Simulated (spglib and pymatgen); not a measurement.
## CsMnI$_{3}$ in P6₃/mmc

Space group P6₃/mmc (No. 194); a = b = 8.2783 Å, c = 6.9936 Å, α = β = 90.00°, γ = 120.00°

```json
[
 {"atom": "Cs", "site": "2d", "symmetry": "-6m2", "x": "0.6667", "y": "0.3333", "z": "0.2500"},
 {"atom": "Mn", "site": "2a", "symmetry": "-3m.", "x": "0.0000", "y": "0.0000", "z": "0.0000"},
 {"atom": "I", "site": "6h", "symmetry": "mm2", "x": "0.1627", "y": "0.3254", "z": "0.2500"}
]
```

### Question
Expand the sites to the full conventional cell.

### Answer
10 atoms, in fractional coordinates:

| atom | x | y | z |
|---|---|---|---|
| Cs | 0.3333 | 0.6667 | 0.7500 |
| Cs | 0.6667 | 0.3333 | 0.2500 |
| Mn | 0.0000 | 0.0000 | 0.0000 |
| Mn | 0.0000 | 0.0000 | 0.5000 |
| I | 0.1627 | 0.3254 | 0.2500 |
| I | 0.1627 | 0.8373 | 0.2500 |
| I | 0.3254 | 0.1627 | 0.7500 |
| I | 0.6746 | 0.8373 | 0.2500 |
| I | 0.8373 | 0.1627 | 0.7500 |
| I | 0.8373 | 0.6746 | 0.7500 |

Structure: Materials Project mp-540609, relaxed with DFT. Analysis: spglib and pymatgen, 0.01 Å.
